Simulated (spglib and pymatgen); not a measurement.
This cell was written in a non-standard basis with a shifted origin.

```
CELL_PARAMETERS angstrom
      4.34633    -1.16046    -3.64079
      3.04249     4.32757    -2.34691
      3.59002     3.12905     3.28837
ATOMIC_POSITIONS crystal
  Ba 0.11260 0.31836 0.95334
  Ba 0.61260 0.31836 0.45334
  Mo 0.86260 0.81836 0.20334
  Ni 0.36260 0.81836 0.70334
  O  0.10208 0.81836 0.44283
  O  0.62311 0.81836 0.96386
  O  0.10208 0.81836 0.96386
  O  0.62311 0.81836 0.44283
  O  0.62311 0.29732 0.96386
  O  0.10208 0.33939 0.44283
```

Reduce this cell to its standard setting and name the space group.

Cubic, point group m-3m, Pearson symbol cF40; the primitive cell holds 10 atoms. Sites, in one of the equivalent choices of origin:

Space group Fm-3m (No. 225); a = b = c = 8.1844 Å, α = β = γ = 90.00°

```json
[
 {"atom": "Ba", "site": "8c", "symmetry": "-43m", "x": "0.2500", "y": "0.2500", "z": "0.2500"},
 {"atom": "Ni", "site": "4a", "symmetry": "m-3m", "x": "0.0000", "y": "0.0000", "z": "0.0000"},
 {"atom": "Mo", "site": "4b", "symmetry": "m-3m", "x": "0.5000", "y": "0.5000", "z": "0.5000"},
 {"atom": "O", "site": "24e", "symmetry": "4m.m", "x": "0.0000", "y": "0.0000", "z": "0.2605"}
]
```

Coordinates from mp-552567 of the Materials Project (computed, not measured). Worked out with spglib and pymatgen to 0.01 Å.
